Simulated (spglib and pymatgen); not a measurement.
```yaml
crystal:
  lattice:
    - [2.46803, 0.00000, 0.00000]
    - [-1.23402, 2.13738, 0.00000]
    - [0.00000, 0.00000, 19.99829]
  atoms:
    - { symbol: C, position: [0.66667, 0.33333, 0.00000] }
    - { symbol: C, position: [0.33333, 0.66667, 0.00000] }
```

**Question.** Convert this structure to an XYZ file.

**Answer.** 
```xyz
2
Lattice="2.4680 0.0000 0.0000 -1.2340 2.1374 0.0000 0.0000 0.0000 19.9983" Properties=species:S:1:pos:R:3 pbc="T T T"
C      1.2340     0.7125     0.0000
C      0.0000     1.4249     0.0000
```

The structure is the DFT-relaxed one (GGA, GGA+U or r2SCAN) of Materials Project entry mp-1040425. (spglib and pymatgen; tolerance 0.01 Å.)
